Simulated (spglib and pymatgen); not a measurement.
**Sm4Mg3Co2 structure problem**

```yaml
crystal:
  lattice:
    - [7.73063, 0.00000, 0.00000]
    - [0.00000, 3.67109, 0.00000]
    - [-2.79267, 0.00000, 7.96838]
  atoms:
    - { symbol: Sm, position: [0.39341, 0.50000, 0.18126] }
    - { symbol: Sm, position: [0.60659, 0.50000, 0.81874] }
    - { symbol: Sm, position: [0.90602, 0.50000, 0.27770] }
    - { symbol: Sm, position: [0.09398, 0.50000, 0.72230] }
    - { symbol: Mg, position: [0.29688, 0.00000, 0.50270] }
    - { symbol: Mg, position: [0.70312, 0.00000, 0.49730] }
    - { symbol: Mg, position: [0.00000, 0.00000, 0.00000] }
    - { symbol: Co, position: [0.35343, 0.00000, 0.89872] }
    - { symbol: Co, position: [0.64657, 0.00000, 0.10128] }
```

Question: Write the same structure as an XYZ file.

Answer: 
```xyz
9
Lattice="7.7306 0.0000 0.0000 0.0000 3.6711 0.0000 -2.7927 0.0000 7.9684" Properties=species:S:1:pos:R:3 pbc="T T T"
Sm     2.5351     1.8355     1.4443
Sm     2.4029     1.8355     6.5240
Sm     6.2286     1.8355     2.2128
Sm    -1.2906     1.8355     5.7556
Mg     0.8912     0.0000     4.0057
Mg     4.0468     0.0000     3.9627
Mg     0.0000     0.0000     0.0000
Co     0.2224     0.0000     7.1613
Co     4.7156     0.0000     0.8070
```

The structure is the DFT-relaxed one (GGA, GGA+U or r2SCAN) of Materials Project entry mp-571606. (spglib and pymatgen; tolerance 0.01 Å.)
